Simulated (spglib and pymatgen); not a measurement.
Simulated powder pattern, Fe Kα, λ = 1.93735 Å (kinematic, ideal powder, no thermal factors, no anomalous dispersion; the 14 strongest lines at most, above 1 %, up to 2θ = 90°):

```
2θ (°)  I/Imax (%)
------  ----------
23.43          100
26.91           13
34.11           85
36.51           15
36.97           85
38.05           29
39.72           29
41.84           46
49.93           12
59.79           11
61.70           13
62.76           11
66.70           18
71.89           14
```

Q: Pick the candidate that matches the pattern.
A. VP2O7, C2/c (No. 15), a = 15.5758 Å, b = 4.3274 Å, c = 9.8825 Å, α = γ = 90.00°, β = 127.49°
B. LiVO3, C2/c (No. 15), a = 10.2627 Å, b = 8.3271 Å, c = 5.8346 Å, α = γ = 90.00°, β = 111.59°
C. VBiO4, Pbcn (No. 60), a = 5.1089 Å, b = 12.0557 Å, c = 5.3716 Å, α = β = γ = 90.00°
D. LiVS2, P-3m1 (No. 164), a = b = 3.4812 Å, c = 6.0486 Å, α = β = 90.00°, γ = 120.00°

A: B, LiVO3, C2/c (No. 15), a = 10.2627 Å, b = 8.3271 Å, c = 5.8346 Å, α = γ = 90.00°, β = 111.59°

Other candidates: VBiO4, DFT-relaxed, Materials Project mp-540864; LiVS2, DFT-relaxed, Materials Project mp-7543; VP2O7, DFT-relaxed, Materials Project mp-18942.

Coordinates from mp-19373 of the Materials Project (computed, not measured). Analysis: spglib and pymatgen, 0.01 Å.
